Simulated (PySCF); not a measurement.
Gas-phase reaction: BF3.H2O + BO + BF2 ⇌ 3 BF + 2 HOF

Energies from PySCF, thermal terms from the rigid-rotor harmonic-oscillator model, ideal gas at 1 bar. † marks an energy on the PBE0/def2-TZVP geometry and frequencies; other levels use their own. Open shells (unrestricted): BO (multiplicity 2), BF2 (multiplicity 2); the rest are closed-shell singlets. Adducts (BF3.H2O) have no counterpoise correction, and HF, PBE, BLYP, B3LYP and PBE0 lack dispersion. BF3.H2O: computed as isolated molecules; such fragments, hydroxides, amides, oligomers or adducts are transient or little studied in the gas.

PBE0/def2-TZVP gives ΔH°(298 K) = 1441 kJ.

Q: What do LDA/def2-TZVP†, M06-2X/def2-TZVP†, BLYP/def2-TZVP† give?

A: LDA/def2-TZVP†: 1504 kJ; M06-2X/def2-TZVP†: 1467 kJ; BLYP/def2-TZVP†: 1336 kJ. For scale, ΔH°(298 K) is 1441 kJ at this level, 1367 kJ at ωB97M-V/def2-TZVP†, and runs from 1336 to 1557 kJ over the 19 levels computed († marks an energy on the PBE0/def2-TZVP geometry).
